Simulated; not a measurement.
In doubt: masses and optical values from hybrid runs of this build are listed as unsure (in some of the runs), which bears on the screening that GW takes from such a start.

The crystal is ZrSeS (1T monolayer).

The cell holds 3 atoms: 1 Zr, 1 S and 1 Se. Its edges and angles: a = 3.659 Å, b = 3.659 Å, c = 29.300 Å, α = 90.0°, β = 90.0°, γ = 120.0°. Vacuum lies along c.

```xyz
3
Lattice="3.6594 0.0000 0.0000 -1.8297 3.1691 0.0000 0.0000 0.0000 29.3000" Properties=species:S:1:pos:R:3
Zr    0.0000    0.0000   14.7690
S     0.0000    2.1127   16.1687
Se    1.8297    1.0564   13.1313
```

The structure was relaxed with PBEsol-D3(BJ). The runs that relaxed it are not among those shown.

Gaps computed with an electronic-structure code without a self-energy: HSE06 1.23 eV.

**Question.** What gap should G0W0 on HSE06 give (6×6×1 mesh, 232 empty bands, screening to 45 eV, PAW set soft_1 files)?

About 1.76 eV: on its mesh the run moves the gap from 1.23 eV by +0.53 eV. Bands and cutoff are finite, so the gap is not at the basis limit. The miss can reach some tenths of an eV and take either sign; the mesh is an error of its own. The mesh in the plane is coarse for a sheet; gap and any exciton binding can still move on denser ones. The many-body steps are scalar-relativistic: spin-orbit coupling is not in them.

Measured cost of this study's runs, whether or not they are used above (HSE06, ZrSeS, 3 atoms, k-mesh 6×6×1, cutoff 420 eV), all on 4 threads of Arm Neoverse V1, shared host:

| run | empty bands | screening cutoff | frequencies | wall time |
| --- | --- | --- | --- | --- |
| SCF and bands | – | – | – | 91 s |
| G0W0 | 232 | 45 eV | contour deformation | 5.6 min |

[Paths, hosts, dates, memory and timing lines, banners, echoed tables and standing remarks are left out of the program output.]

[Logs are printed without paths, hosts, clocks, repeated set-up lines and the standing remarks that a program may print on its own settings, such as how far it seeks lower states.]

[Runs of the session that timed out or met a known fault of the program may be left out.]

[Cells called generated may have been cut or substituted from an entry of the Crystallography Open Database or the Materials Project.]

[Hosts, paths, dates, database ids (printed as entryN), source tags and the programs' standing remarks are cut or masked in the printed files.]
